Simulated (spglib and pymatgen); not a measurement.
```cif
data_Cd2Pd6
_chemical_formula_sum 'Cd2 Pd6'
_space_group_name_H-M_alt 'P63/mmc'
_space_group_IT_number 194
_space_group_name_Hall '-P 6c 2c'
_cell_length_a 5.66074
_cell_length_b 5.66074
_cell_length_c 4.62042
_cell_angle_alpha 90.000
_cell_angle_beta 90.000
_cell_angle_gamma 120.000
loop_
_atom_site_label
_atom_site_type_symbol
_atom_site_symmetry_multiplicity
_atom_site_Wyckoff_symbol
_atom_site_fract_x
_atom_site_fract_y
_atom_site_fract_z
_atom_site_occupancy
Cd1 Cd 2 d 0.66667 0.33333 0.25000 1
Pd1 Pd 6 h 0.16494 0.32988 0.25000 1
```

Task: Describe the stacking of atomic layers parallel to (001) and the surface mesh of an ideal cut.

Result: Surface mesh 5.661 Å × 5.661 Å, angle 120.0°, area 27.75 Å². The stacking repeats (up to a lateral shift) every 4.620 Å. Layers (atoms within 0.1 Å grouped), per mesh:

| layer | height (Å) | atoms | gap to next (Å) |
|---|---|---|---|
| 1 | 0.00 | Cd Pd3 | 2.31 |
| 2 | 2.31 | Cd Pd3 | 2.31 |

Structure: Materials Project mp-1183675, relaxed with DFT. (spglib and pymatgen; tolerance 0.01 Å.)
